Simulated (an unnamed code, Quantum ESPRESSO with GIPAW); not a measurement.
# LiScF4: reducing one 19F shielding tensor by hand

A GIPAW calculation (PBEsol, plane-wave PAW, Quantum ESPRESSO with GIPAW in a patched development version; no macroscopic shape term) gives this shielding tensor, in ppm and Cartesian axes, for one F site of LiScF4 (atom 3; bound to LiSc2; site symmetry 1):

```
    176.94       17.08      -59.50
     13.86      116.65      -41.78
    -56.74      -39.29      116.36
```

The cell is the I4_1/a form of a database entry, atoms relaxed, static and at 0 K.

To turn shieldings into shifts, lines fitted to measured solids are used. 19F bound to cations with low empty d or f shells (Ca, Sc, Ti, La and kin; for O also their heavier kin), which semilocal functionals deshield too much: δ = (44.2 − σ) / 1.409, zero at CFCl3, fitted to 5 measured values, from CaF2, LaF3 and ScF3, with a scatter of 5.3 ppm r.m.s., on σ without the shape term. Kinds of site that fitted badly were split off after the misses were seen, so the scatter is that of the points kept.

**Task.** Find the isotropic shielding, the principal values, span and skew, and the reduced anisotropy and asymmetry, and turn them into shifts.

1. The isotropic value is a third of the trace: (176.94 + 116.65 + 116.36) / 3 = 136.7 ppm.

2. Line positions depend to first order on the symmetric part alone, (σ + σᵀ)/2. The antisymmetric part, at most 1.6 ppm here, drops out. Less the isotropic value, the symmetric part is

```
     40.29       15.47      -58.12
     15.47      -20.00      -40.53
    -58.12      -40.53      -20.29
```

3. For this traceless matrix D, let p = tr(D²)/6 = 2159 and q = det(D)/2 = 47728. With φ = arccos(q / p^(3/2)) / 3 = 20.53°, the eigenvalues are 2√p cos(φ + 120°·m): 87.0, -15.3 and -71.7. So σ11 = 64.9, σ22 = 121.4 and σ33 = 223.7 ppm.

4. Span Ω = σ33 − σ11 = 158.8 ppm. Skew κ = 3(σ_iso − σ22)/Ω = 0.29.

5. In the Haeberlen order, zz is the value farthest from σ_iso (223.7), yy the nearest (121.4). The reduced anisotropy is σ_zz − σ_iso = 87.0 ppm and η = (σ_yy − σ_xx)/(σ_zz − σ_iso) = 0.65.

6. On the shift scale δ = (44.2 − σ) / 1.409: δ_iso = -65.6 ppm, δ11 = -14.7, δ22 = -54.7, δ33 = -127.3 ppm. From the shielding alone, a static powder pattern of a rigid site has its edges at δ11 and δ33 and its peak at δ22; dipolar couplings among these abundant spins would blur it. The line's scatter, 5.3 ppm, is the least error to expect on δ_iso. The slope was fitted to isotropic values, so its use on principal values is an assumption.

Measured cost of this study's runs, whether or not they are used above (PBEsol, LiScF4, 12 atoms), on shared hosts:

| program | run | k-mesh | cutoff | hardware | runs | wall time |
| --- | --- | --- | --- | --- | --- | --- |
| unnamed code | SCF and fields at the nuclei | 5×5×5 | 420 eV | 4 threads of Arm Neoverse N1 | 1 | 4.5 s |

Each time is that of one step. Some steps read the files of earlier runs, which need not all be listed here.

[Banner, clock, file and message-heading lines were taken out of the pw.x and gipaw.x logs.]

[Logs are printed without paths, hosts, clocks, repeated set-up lines and the standing remarks that a program may print on its own settings, such as how far it seeks lower states.]

[Hosts, paths, dates, database ids (printed as entryN), source tags and the programs' standing remarks are cut or masked in the printed files.]

[This study's Quantum ESPRESSO runs used a patched development version (8.0dev).]
